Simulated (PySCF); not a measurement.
Gas-phase reaction: B₂O + 2 O = B₂O₃

Method: PySCF energies plus ideal-gas RRHO corrections (1 bar). The comparison is the NASA 1993 polynomial table, which mixes measured and estimated data. After a fit of one offset per element over all species, the range-separated, M06-2X, PBE0/def2-QZVP and CCSD(T)/def2-TZVPP enthalpies, where run, lie to one side of the table for B₂O (+77 kJ/mol): a fault of the table's entry, another state or a shared error of the levels is possible; this was not checked at source. S°(298 K) at PBE0/def2-TZVP differs from the NASA 1993 table for B₂O (+19 J/mol/K); whether the harmonic model or the table's entry is off was not settled. † marks an energy on the PBE0/def2-TZVP geometry and frequencies; other levels use their own. CCSD(T) freezes the core. 6-31G* has spherical d functions here. Open shells (unrestricted): O (multiplicity 3, electronic degeneracy 9); the rest are closed-shell singlets. Spin-orbit splitting is ignored; it lowers the true energy and changes the entropy of O. B3LYP is the form with VWN-RPA correlation. For this reaction the table lies outside the span of B3LYP, CCSD(T), M06-2X, MP2, PBE0, r2SCAN, ωB97M-V, ωB97X-V in their largest bases here; which side is off was not settled. CCSD(T) isn't extrapolated to the basis-set limit; its ΔH°(298 K) is -1446.6 kJ in def2-SVP and -1447.3 kJ in def2-TZVPP. The harmonic model lacks anharmonicity and excited electronic states, which grow with temperature; levels with a mode under 35 cm⁻¹ are left out. Strong static correlation: B₂O. Soft modes under 120 cm⁻¹ make the harmonic entropy rough for B₂O, B₂O₃. The table's entry may be an old estimate for B₂O, B₂O₃ (not checked at source).

ΔH° and ΔS° at 298 K: table -1431 kJ, -266 J/K; B3LYP/6-31G* -1516 kJ, -270 J/K; BLYP/def2-TZVP† -1549 kJ, -285 J/K; CCSD(T)/def2-TZVPP† -1447 kJ, -285 J/K.

With the heat capacities included, give log10 K at 600, 1000, 1400, 1600, 1800 K for each.


```
T (K)  table  B3LYP/6-31G*  BLYP/def2-TZVP†  CCSD(T)/def2-TZVPP†
-----  -----  ------------  ---------------  -------------------
600    110.5         117.6            119.7                110.9
1000    60.6          64.7             65.6                 60.3
1400    39.2          41.9             42.4                 38.6
1600    32.6          34.8             35.1                 31.8
1800    27.4          29.3             29.4                 26.5
```
Ten kJ in ΔG° is worth 0.87 decades in K at 600 K and 0.29 at 1800 K. Holding ΔH° and ΔS° at their 298 K values would give 27.6 (table), 29.9 (B3LYP/6-31G*), 30.0 (BLYP/def2-TZVP†) at 1800 K.
